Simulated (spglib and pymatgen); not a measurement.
An unreduced description of a crystal follows.

```
CELL_PARAMETERS angstrom
      0.00000     0.00000    10.23746
      5.23443     0.00000    10.23746
     -2.61721     4.53315    10.23746
ATOMIC_POSITIONS crystal
  Cr 0.82749 0.19538 0.62346
  Cr 0.32749 0.52871 0.29013
  Nd 0.07749 0.86205 0.95680
  Nd 0.57749 0.86205 0.95680
  O  0.08264 0.22411 0.94650
  O  0.98616 0.23441 0.31886
  O  0.07234 0.49999 0.96710
  O  0.57234 0.87235 0.59474
  O  0.48616 0.22411 0.32916
  O  0.66882 0.49999 0.58444
  O  0.55174 0.23441 0.96710
  O  0.60324 0.48969 0.94650
  O  0.58264 0.85175 0.31886
  O  0.16882 0.48969 0.59474
  O  0.05174 0.87235 0.32916
  O  0.10324 0.85175 0.58444
  Te 0.32749 0.19538 0.62346
  Te 0.82749 0.52871 0.29013
```

Determine the space group and list the independent atoms.

Trigonal, point group -3m, Pearson symbol hP18; the primitive cell holds 18 atoms. Sites, in one of the equivalent choices of origin:

Space group P-31c (No. 163); a = 5.2344 Å, b = 5.2344 Å, c = 10.2375 Å, α = 90.00°, β = 90.00°, γ = 120.00°

```csv
atom,site,symmetry,x,y,z
Nd,2b,-3..,0.0000,0.0000,0.0000
Cr,2c,3.2,0.3333,0.6667,0.2500
Te,2d,3.2,0.6667,0.3333,0.2500
O,12i,1,0.3724,0.0103,0.3569
```

Structure: Materials Project mp-1189585, relaxed with DFT. By spglib and pymatgen, symprec 0.01 Å.
